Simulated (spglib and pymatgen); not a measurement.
Space group Pnma (No. 62); a = 6.878 Å, b = 4.283 Å, c = 7.498 Å, α = 90.00°, β = 90.00°, γ = 90.00°

| atom | site | symmetry | x | y | z |
|---|---|---|---|---|---|
| Ho | 4c | .m. | 0.0017 | 0.2500 | 0.8041 |
| Ge | 4c | .m. | 0.2889 | 0.2500 | 0.1058 |
| Rh | 4c | .m. | 0.1550 | 0.2500 | 0.4330 |

**Question.** Expand the sites to the full conventional cell.

**Answer.** 12 atoms, in fractional coordinates:

| atom | x | y | z |
|---|---|---|---|
| Ho | 0.0017 | 0.2500 | 0.8041 |
| Ho | 0.4983 | 0.7500 | 0.3041 |
| Ho | 0.5017 | 0.2500 | 0.6959 |
| Ho | 0.9983 | 0.7500 | 0.1959 |
| Ge | 0.2111 | 0.7500 | 0.6058 |
| Ge | 0.2889 | 0.2500 | 0.1058 |
| Ge | 0.7111 | 0.7500 | 0.8942 |
| Ge | 0.7889 | 0.2500 | 0.3942 |
| Rh | 0.1550 | 0.2500 | 0.4330 |
| Rh | 0.3450 | 0.7500 | 0.9330 |
| Rh | 0.6550 | 0.2500 | 0.0670 |
| Rh | 0.8450 | 0.7500 | 0.5670 |

Structure: Materials Project mp-22670, relaxed with DFT. Analysis: spglib and pymatgen, 0.01 Å.
